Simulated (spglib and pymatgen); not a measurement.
A powder of PrCuGe is hexagonal.

Simulated powder pattern, Cu Kα, λ = 1.54184 Å (kinematic, ideal powder, no thermal factors, no anomalous dispersion; the 18 strongest lines at most, above 1 %, up to 2θ = 90°):

```csv
2θ (°),I/Imax (%)
24.50,10
32.60,100
43.12,14
43.13,41
50.22,3.1
50.22,1.5
55.09,22
62.63,26
68.30,2.5
72.40,9.5
72.41,19
79.07,6.6
84.28,1.6
88.16,5.8
```

### Question
Index the lines and give the lattice centring and cell parameters.

### Answer
Centring P, a = b = 4.195 Å, c = 4.196 Å, α = β = 90.00°, γ = 120.00°. Lines: 24.50° (1 0 -1 0), 32.60° (1 0 -1 1), 43.12° (0002), 43.13° (1 1 -2 0), 50.22° (1 0 -1 2), 50.22° (2 0 -2 0), 55.09° (2 0 -2 1), 62.63° (1 1 -2 2), 68.30° (2 0 -2 2)+(2 1 -3 0), 72.40° (1 0 -1 3), 72.41° (2 1 -3 1), 79.07° (3 0 -3 0), 84.28° (2 1 -3 2), 88.16° (2 0 -2 3). The structure behind the pattern has space group P-6m2 (No. 187); the lines alone need not fix it.

Structure: Materials Project mp-1219977, relaxed with DFT. Analysis: spglib and pymatgen, 0.01 Å.
